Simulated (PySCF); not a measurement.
Gas-phase reaction: SnO₂ + 4 F → SnF₄ + 2 O

Computed with PySCF (xtb for GFN2) and rigid-rotor harmonic-oscillator thermochemistry at 1 bar. † marks an energy on the PBE0/def2-TZVP geometry and frequencies; other levels use their own. MP2 freezes the core. Open shells (unrestricted): F (multiplicity 2, electronic degeneracy 6), O (multiplicity 3, electronic degeneracy 9); the rest are closed-shell singlets. GFN2 has no spin-polarisation term. Spin-orbit splitting is ignored; it lowers the true energy and changes the entropy of F, O. Sn: scalar-relativistic def2 core potential, no spin-orbit coupling. SnO₂: computed as isolated molecules; such fragments, hydroxides, amides, oligomers or adducts are transient or little studied in the gas. MP2 isn't extrapolated to the basis-set limit; its ΔH°(298 K) is -944.5 kJ in def2-SVP and -913.2 kJ in def2-TZVPP. The harmonic model lacks anharmonicity and excited electronic states, which grow with temperature; levels with a mode under 35 cm⁻¹ are left out.

ΔH° and ΔS° at 298 K: BLYP/def2-TZVP† -855 kJ, -250 J/K; GFN2-xTB 48 kJ, -221 J/K; M06-2X/def2-TZVP† -973 kJ, -250 J/K; MP2/def2-TZVPP† -913 kJ, -250 J/K; PBE/def2-SVP -891 kJ, -248 J/K.

With the heat capacities included, give log10 K (1 bar) at 600, 800, 1000, 1600, 1800 K from BLYP/def2-TZVP†, GFN2-xTB, M06-2X/def2-TZVP†, MP2/def2-TZVPP†, PBE/def2-SVP.


```json
[
 {"T (K)": "600", "BLYP/def2-TZVP†": "61.4", "GFN2-xTB": "-15.7", "M06-2X/def2-TZVP†": "71.7", "MP2/def2-TZVPP†": "66.4", "PBE/def2-SVP": "64.6"},
 {"T (K)": "800", "BLYP/def2-TZVP†": "42.8", "GFN2-xTB": "-14.6", "M06-2X/def2-TZVP†": "50.5", "MP2/def2-TZVPP†": "46.6", "PBE/def2-SVP": "45.2"},
 {"T (K)": "1000", "BLYP/def2-TZVP†": "31.6", "GFN2-xTB": "-13.9", "M06-2X/def2-TZVP†": "37.8", "MP2/def2-TZVPP†": "34.7", "PBE/def2-SVP": "33.6"},
 {"T (K)": "1600", "BLYP/def2-TZVP†": "14.9", "GFN2-xTB": "-12.9", "M06-2X/def2-TZVP†": "18.8", "MP2/def2-TZVPP†": "16.8", "PBE/def2-SVP": "16.2"},
 {"T (K)": "1800", "BLYP/def2-TZVP†": "11.8", "GFN2-xTB": "-12.7", "M06-2X/def2-TZVP†": "15.3", "MP2/def2-TZVPP†": "13.5", "PBE/def2-SVP": "13.0"}
]
```
